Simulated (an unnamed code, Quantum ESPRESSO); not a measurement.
# 2H-WSSe on 2H-MoSSe, AA' stacking: the dipole at a withheld member of a series

Method. Quantum ESPRESSO 7.5, PBE, GBRV ultrasoft. Cell and atoms are relaxed without a field with a D3(BJ) correction and then held. Sawtooth field with dipole correction, 17 Å of vacuum in the starting cell, Fermi-Dirac smearing of 0.002 Ry; bands along a path at each field. The series steps the field along the normal.

| field along the normal | dipole (e Å) |
| --- | --- |
| 0 V/Å | −0.067 |
| 0.05 V/Å | −0.040 |
| 0.1 V/Å | −0.013 |
| 0.2 V/Å | 0.040 |
| 0.4 V/Å | 0.148 |

To predict: What is the dipole at 0.3 V/Å?

**Fit.** The rows at 0.2 V/Å and 0.4 V/Å give a slope of (0.148 − (0.040))/(0.4 − (0.2)) = 0.54, so a straight line gives 0.094 e Å. A parabola through these and the row at 0.1 V/Å gives 0.094 e Å.

**The withheld run.** 0.094 e Å. The line misses by 0.000 and the parabola by 0.000 e Å. Both misses are under 5 % of the step from the nearer row.

Caveats: Ions are held; semilocal gaps are too small; in strong fields empty levels can belong to the vacuum; one stacking. The layers share one strained lattice. Members without a usable value, or on the other side of zero field or charge, are not listed.

Measured cost of this study's runs, whether or not they are used above (PBE, MoWSe2S2, 6 atoms), all on 4 MPI ranks of Arm Neoverse V1, shared host:

| program | run | k-mesh | cutoff | runs | wall time |
| --- | --- | --- | --- | --- | --- |
| Quantum ESPRESSO's pw.x | SCF | 12×12×1 | 40 Ry | 11 | 2.4 to 5.4 min each |
| Quantum ESPRESSO's pp.x | post-processing | – | – | 11 | 1.5 to 1.6 s each |
| Quantum ESPRESSO's pw.x | bands at fixed density | – | 40 Ry | 11 | 63 to 68 s each |

Each time is that of one step. Some steps read the files of earlier runs, which need not all be listed here.
